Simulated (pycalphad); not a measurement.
An equivalent pycalphad script:

```python
from pycalphad import Database, equilibrium, calculate, variables as v
import numpy as np
db = Database('COST507.tdb')
comps = ['AL', 'MN', 'CR', 'VA']
phases = ['AL11CR2', 'AL11MN4', 'AL12MN', 'AL13CR2', 'AL4CR', 'AL4MN', 'AL6MN', 'AL8CR5_H', 'AL8CR5_L', 'AL8MN5_D810', 'AL9CR4_H', 'AL9CR4_L', 'ALCR2', 'BCC_A2', 'CBCC_A12', 'CR3MN5', 'CUB_A13', 'FCC_A1', 'HCP_A3', 'HIGH_SIGMA', 'LIQUID', 'SIGMA']
eq = equilibrium(db, comps, phases, {v.X('MN'): 0.0376, v.X('CR'): 0.1404, v.T: np.arange(1850, 499, -40), v.P: 101325, v.N: 1}, output=['HM', 'SM'])
```

CALPHAD calculation (pycalphad, COST 507 light-alloy database (1999)), 1 atm. The data set is of 1999 and partly superseded. Not assessed as a whole: an extrapolation from subsystems, which can miss ternary compounds. Phase fractions are per mole of atoms. Kinetics are ignored, which matters at the lower temperatures.

Results at three of the temperatures:

```
T = 1450.00 K, P = 101325 Pa, N = 1 mol of atoms
G = -87583 J/mol, H = 41218 J/mol, S = 88.83 J/(mol K)  (SER reference)
chemical potentials (J/mol): Al -82545, Mn -138915, Cr -103330
phase             fraction      x(Al)      x(Mn)      x(Cr)
LIQUID              1.0000     0.8220     0.0376     0.1404
```

```
T = 650.00 K, P = 101325 Pa, N = 1 mol of atoms
G = -36233 J/mol, H = -7785 J/mol, S = 43.77 J/(mol K)  (SER reference)
chemical potentials (J/mol): Al -24190, Mn -104136, Cr -88556
phase             fraction      x(Al)      x(Mn)      x(Cr)
AL4CR               0.5860     0.8000       none     0.2000
AL6MN               0.2632     0.8571     0.1429       none
AL11CR2             0.1508     0.8462       none     0.1538
```

```
T = 570.00 K, P = 101325 Pa, N = 1 mol of atoms
G = -32877 J/mol, H = -10043 J/mol, S = 40.06 J/(mol K)  (SER reference)
chemical potentials (J/mol): Al -20101, Mn -106157, Cr -88056
phase             fraction      x(Al)      x(Mn)      x(Cr)
AL4CR               0.5860     0.8000       none     0.2000
AL6MN               0.2632     0.8571     0.1429       none
AL11CR2             0.1508     0.8462       none     0.1538
```

Changes of the phase set, refined by bisection:

```
T (K)                phases above               phases below
------  -------------------------  -------------------------
1310.8                     liquid          AL9CR4_L + liquid
1273.2          AL9CR4_L + liquid  AL4CR + AL9CR4_L + liquid
1265.1  AL4CR + AL9CR4_L + liquid             AL4CR + liquid
1162.2             AL4CR + liquid     AL4CR + AL4MN + liquid
1132.7     AL4CR + AL4MN + liquid    AL11CR2 + AL4CR + AL4MN
824.3     AL11CR2 + AL4CR + AL4MN    AL11CR2 + AL4CR + AL6MN
```

Database names, with the compositions (at.%) that they take in these runs: AL9CR4_L: Al 69 Cr 31; AL4CR: Al 80 Cr 20; AL11CR2: Al 85 Cr 15; AL4MN: Al 80 Mn 20; AL6MN: Al 86 Mn 14. An entry "none" or "no" means that the model of the phase leaves that element out.
